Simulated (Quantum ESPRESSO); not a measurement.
```
SnF2H4N2
1.0
    5.42693    -1.65164     0.00000
    5.42693     1.65164     0.00000
   -1.39492     0.00000     4.90593
Sn H N F
1 4 2 2
Cartesian
  0.00000   0.00000   0.00000
  3.45189   0.00000   2.77926
  6.00706   0.00000   2.12667
  2.14976   0.00000   3.81373
  7.30919   0.00000   1.09221
  3.18117   0.00000   3.76727
  6.27778   0.00000   1.13867
  0.25596   0.00000   3.69201
  9.20299   0.00000   1.21392
```
The geometry is a computed Materials Project entry, not a measured one. It is SnH4(NF)2 in C2/m; whether this form has been observed was not checked. Stability against distortions was not tested. Forces on the atoms reach 0.24 eV/Å at this level.

A lattice sum over point charges, one formal value an element (Sn +4, H +1, N -3, F -1), with no Sternheimer factor, costs far less than a self-consistent run. Taken along the main axis of each site's self-consistent tensor, it gives:

```json
[
 {"site": "Sn (atom 1)", "V along that axis, point charges (a.u.)": "0.046"},
 {"site": "H1 (atoms 2, 3)", "V along that axis, point charges (a.u.)": "-0.776"},
 {"site": "H2 (atoms 4, 5)", "V along that axis, point charges (a.u.)": "-0.784"},
 {"site": "N (atoms 6, 7)", "V along that axis, point charges (a.u.)": "0.171"},
 {"site": "F (atoms 8, 9)", "V along that axis, point charges (a.u.)": "0.113"}
]
```

How do the values of the PAW reconstruction of the field gradient on a scalar-relativistic PBE ground state (a modified build of Quantum ESPRESSO, JTH datasets) compare?


```
site  Vzz, PAW (a.u.)  PAW over point charges
----  ---------------  ----------------------
Sn              1.461                      32
H1              0.343                    -0.4
H2              0.308                    -0.4
N               0.221                     1.3
F               1.107                     9.8
```
Along that axis the sign differs on H1, H2.  Cores are frozen. Against all-electron runs on small test molecules, this scheme's |Vzz| missed by −3 to +1 % on H, under 1 % on N, −6 to +4 % (−29 % in KF) on F. Sn had no test against all-electron runs. Spin–orbit coupling is left out, a limit on Sn.
